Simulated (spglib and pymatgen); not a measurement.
```
CELL_PARAMETERS angstrom
      6.78517     0.00000     0.00000
      0.00000     5.24490     0.00000
      0.00000     0.00000     9.71247
ATOMIC_POSITIONS crystal
  Pr 0.80659 0.25000 0.91465
  Pr 0.19341 0.75000 0.08535
  Pr 0.69341 0.75000 0.41465
  Pr 0.30659 0.25000 0.58535
  Pr 0.50029 0.75000 0.80751
  Pr 0.49971 0.25000 0.19249
  Pr 0.99971 0.25000 0.30751
  Pr 0.00029 0.75000 0.69249
  Ga 0.72050 0.75000 0.09449
  Ga 0.27950 0.25000 0.90551
  Ga 0.77950 0.25000 0.59449
  Ga 0.22050 0.75000 0.40551
```

Problem. Give it as an XYZ file.

Solution. 
```xyz
12
Lattice="6.7852 0.0000 0.0000 0.0000 5.2449 0.0000 0.0000 0.0000 9.7125" Properties=species:S:1:pos:R:3 pbc="T T T"
Pr     5.4729     1.3112     8.8835
Pr     1.3123     3.9337     0.8290
Pr     4.7049     3.9337     4.0273
Pr     2.0803     1.3112     5.6852
Pr     3.3946     3.9337     7.8429
Pr     3.3906     1.3112     1.8696
Pr     6.7832     1.3112     2.9867
Pr     0.0020     3.9337     6.7258
Ga     4.8887     3.9337     0.9177
Ga     1.8965     1.3112     8.7947
Ga     5.2890     1.3112     5.7740
Ga     1.4961     3.9337     3.9385
```

Coordinates from mp-623027 of the Materials Project (computed, not measured). (spglib and pymatgen; tolerance 0.01 Å.)
